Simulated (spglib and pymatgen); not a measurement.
The cell below is in an arbitrary setting: basis, origin, orientation and order of atoms are not standard.

```yaml
crystal:
  lattice:
    - [-0.22208, -9.24291, -0.39288]
    - [-1.75838, 2.87203, -3.65759]
    - [4.75556, -1.44949, -0.04534]
  atoms:
    - { symbol: Cu, position: [0.14981, 0.02898, 0.34897] }
    - { symbol: Cu, position: [0.64981, 0.69753, 0.18042] }
    - { symbol: Cu, position: [0.64981, 0.20318, 0.68607] }
    - { symbol: Cu, position: [0.14981, 0.53463, 0.85462] }
    - { symbol: Cu, position: [0.64981, 0.69753, 0.68607] }
    - { symbol: Cu, position: [0.14981, 0.53463, 0.34897] }
    - { symbol: Mg, position: [0.83847, 0.38807, 0.18419] }
    - { symbol: Mg, position: [0.46115, 0.01075, 0.18419] }
    - { symbol: Mg, position: [0.96115, 0.84408, 0.85086] }
    - { symbol: Mg, position: [0.33847, 0.22140, 0.85086] }
    - { symbol: Si, position: [0.39981, 0.61608, 0.51752] }
    - { symbol: Si, position: [0.89981, 0.11608, 0.51752] }
```

Question: What is the symmetry of this crystal? Give space group, standard cell and sites.

Answer: Hexagonal, point group 6/mmm, Pearson symbol hP12; the primitive cell holds 12 atoms. Sites, in one of the equivalent choices of origin:

Space group P6₃/mmc (No. 194); a = b = 4.972 Å, c = 7.805 Å, α = β = 90.00°, γ = 120.00°

```tsv
atom	site	symmetry	x	y	z
Mg	4f	3m.	0.3333	0.6667	0.0613
Si	2a	-3m.	0.0000	0.0000	0.0000
Cu	6h	mm2	0.3371	0.1685	0.2500
```

Structure: Materials Project mp-10746, relaxed with DFT. Analysis: spglib and pymatgen, 0.01 Å.
